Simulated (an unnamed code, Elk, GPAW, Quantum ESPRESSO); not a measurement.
## ScCo (P1, 2 atoms in the cell) computed with different codes at matched settings

Self-consistent single point.

```
CELL_PARAMETERS angstrom
      3.14226     0.00000     0.00000
      0.00000     3.14226     0.00000
      0.00000     0.00000     3.14226
ATOMIC_POSITIONS crystal
  Sc 0.50495 0.49633 0.49719
  Co 0.99505 0.00367 0.00281
```
Moments meant for the start (each program seeds them in its own way; μB, in the order of the atoms Sc Co): 1.0 3.0.

All programs got the same cell, k-point mesh and kind of occupations, and the same starting moments (in the unnamed code's words: kpoints.mp_grid.grid = 6 6 6; magnetization.spin_polarized = true; scf.occupations.method = fermi_dirac; scf.occupations.width = 0.136 eV); potentials, basis and cutoffs are each program's usual ones.

```json
[
 {"code": "Quantum ESPRESSO", "model": "PBEsol, GBRV 1.5 ultrasoft (PBESOL) pseudopotentials", "pressure (GPa)": "-7.10", "largest force (eV/Å)": "0.161", "size of the net moment (μB/atom)": "0.16", "k-points": "112", "cutoff": "50 Ry"},
 {"code": "unnamed code", "model": "PBEsol, PAW files made with PBE", "pressure (GPa)": "-6.65", "largest force (eV/Å)": "0.160", "size of the net moment (μB/atom)": "0.17", "k-points": "112", "cutoff": "default"},
 {"code": "Elk", "model": "PBEsol, all-electron FP-LAPW, Elk's shipped species files, default APW+lo basis", "pressure (GPa)": "–", "largest force (eV/Å)": "–", "size of the net moment (μB/atom)": "0.16", "k-points": "216", "cutoff": "default"},
 {"code": "GPAW", "model": "PBEsol, GPAW PAW datasets PBEsol (made by gpaw-setup)", "pressure (GPa)": "-6.47", "largest force (eV/Å)": "0.164", "size of the net moment (μB/atom)": "0.17", "k-points": "112", "cutoff": "800 eV"}
]
```

A dash marks a value that a program does not give, or that is left out as unsure.

The spread over the programs that give each value: pressure within 0.63 GPa; largest force within 0.004 eV/Å; size of the net moment within 0.01 μB/atom.

The starting cell comes from a database of computed structures (which also holds hypothetical and non-ambient phases and stackings), without a prior relaxation at this level. Its atoms were displaced at random from the sites of space group no. 221. On the unnamed code's run: The moments shrank to a small part of their start, a low-spin state that need not be the lowest. The program warned that a starting moment was not kept. In the base run, with a pressure of about -7 GPa the cell is away from its equilibrium volume at this level. Without a gap this mesh is coarse (it stands for a supercell whose shortest vector is 19 Å).

Problem. Why do the programs differ, and what cannot be compared?

Solution. Differences of this kind can come from the potentials, where these differ, and from what each basis and cutoff leave unconverged. The valence holds different numbers of electrons (Quantum ESPRESSO 28, the unnamed code 28, GPAW 20). The zero of total energies and Fermi levels follows the potentials and each program's conventions, so they are not compared here. Elk treats all electrons, but the usual bases taken here (sphere radii, linearisation, local orbitals, empty states) were not tested for convergence, so the values are no reference for the others. The unnamed code's pressure is given at a fixed set of plane waves, as the other plane-wave codes print theirs; with its correction for the finite basis it is -6.62 GPa. Site moments depend on each program's spheres or projections; the total moment of the cell does not. The programs reduce the same mesh by symmetry to different extents, which changes the work and not the result.

The shared mesh is coarse (it stands for a supercell whose shortest vector is 19 Å), so the values are not converged in it.

Left out of this page: ABINIT and FLEUR (stopped by limits of time or memory).

Keys are those of the unnamed code.
